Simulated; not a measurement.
Potential energy curve for HCl, singlet.

- CASSCF(8,5)/def2-SVP
- RCCSD = CCSD on RHF/def2-SVP, frozen core

The active space was taken from AVAS on the full valence shells. The lowest solution found at each distance is kept, so the active orbitals can change their character along the curve. Natural occupation numbers of the active orbitals and the T1 diagnostic of RCCSD:

```json
[
 {"R / Å": "0.96", "occupations": "2.00 2.00 2.00 1.99 0.01", "T1": "0.005"},
 {"R / Å": "1.01", "occupations": "2.00 2.00 2.00 1.99 0.01", "T1": "0.005"},
 {"R / Å": "1.11", "occupations": "2.00 2.00 2.00 1.99 0.02", "T1": "0.005"},
 {"R / Å": "1.14", "occupations": "2.00 2.00 2.00 1.99 0.02", "T1": "0.005"},
 {"R / Å": "1.22", "occupations": "2.00 2.00 2.00 1.98 0.02", "T1": "0.005"},
 {"R / Å": "1.26", "occupations": "2.00 2.00 2.00 1.98 0.02", "T1": "0.005"},
 {"R / Å": "1.28", "occupations": "2.00 2.00 2.00 1.98 0.02", "T1": "0.005"},
 {"R / Å": "1.33", "occupations": "2.00 2.00 2.00 1.97 0.03", "T1": "0.005"},
 {"R / Å": "1.36", "occupations": "2.00 2.00 2.00 1.97 0.03", "T1": "0.006"},
 {"R / Å": "1.40", "occupations": "2.00 2.00 2.00 1.97 0.03", "T1": "0.006"},
 {"R / Å": "1.50", "occupations": "2.00 2.00 2.00 1.95 0.05", "T1": "0.007"},
 {"R / Å": "1.58", "occupations": "2.00 2.00 2.00 1.94 0.06", "T1": "0.008"},
 {"R / Å": "1.75", "occupations": "2.00 2.00 2.00 1.90 0.10", "T1": "0.011"},
 {"R / Å": "1.93", "occupations": "2.00 2.00 2.00 1.84 0.16", "T1": "0.015"},
 {"R / Å": "2.13", "occupations": "2.00 2.00 2.00 1.75 0.25", "T1": "—"},
 {"R / Å": "2.32", "occupations": "2.00 2.00 2.00 1.64 0.36", "T1": "—"},
 {"R / Å": "2.62", "occupations": "2.00 2.00 2.00 1.46 0.54", "T1": "—"},
 {"R / Å": "2.81", "occupations": "2.00 2.00 2.00 1.35 0.65", "T1": "—"},
 {"R / Å": "3.08", "occupations": "2.00 2.00 2.00 1.24 0.76", "T1": "—"},
 {"R / Å": "3.50", "occupations": "2.00 2.00 2.00 1.12 0.88", "T1": "—"},
 {"R / Å": "3.81", "occupations": "2.00 2.00 2.00 1.07 0.93", "T1": "—"},
 {"R / Å": "4.50", "occupations": "2.00 2.00 2.00 1.02 0.98", "T1": "—"},
 {"R / Å": "5.15", "occupations": "2.00 2.00 2.00 1.01 0.99", "T1": "—"}
]
```

A dash means that the run gave no value there, or that the column was ended at a point which the program doubted or which failed a test of continuity chosen for this set; such a test can also cut sound points.

The T1 diagnostic of CCSD on the restricted reference of RCCSD exceeds 0.045 at 2.81 to 5.15 Å.
